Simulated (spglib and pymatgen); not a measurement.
K2LiRuF6: a form to analyse

```cif
data_F24K8Li4Ru4
_chemical_formula_sum 'K8 Li4 Ru4 F24'
_space_group_name_H-M_alt 'Fm-3m'
_space_group_IT_number 225
_space_group_name_Hall '-F 4 2 3'
_cell_length_a 8.20691
_cell_length_b 8.20691
_cell_length_c 8.20691
_cell_angle_alpha 90.000
_cell_angle_beta 90.000
_cell_angle_gamma 90.000
loop_
_atom_site_label
_atom_site_type_symbol
_atom_site_symmetry_multiplicity
_atom_site_Wyckoff_symbol
_atom_site_fract_x
_atom_site_fract_y
_atom_site_fract_z
_atom_site_occupancy
K1 K 8 c 0.25000 0.25000 0.25000 1
Li1 Li 4 b 0.50000 0.50000 0.50000 1
Ru1 Ru 4 a 0.00000 0.00000 0.00000 1
F1 F 24 e 0.00000 0.00000 0.24698 1
```

**Question.** Treat the ions as point charges K +1, Li +1, Ru +3, F -1: what are the Madelung potentials and the lattice sum per formula unit?

**Answer.** Ewald energy -93.80 eV per K2LiRuF6 (-9050 kJ/mol). Potentials: K (8c) -9.45 V, Li (4b) -15.20 V, Ru (4a) -28.25 V, F (24e) 11.46 V (zero of potential: the cell average). This is the point-charge term alone, without repulsion, polarisation or covalency.

Coordinates from mp-1111923 of the Materials Project (computed, not measured). By spglib and pymatgen, symprec 0.01 Å.
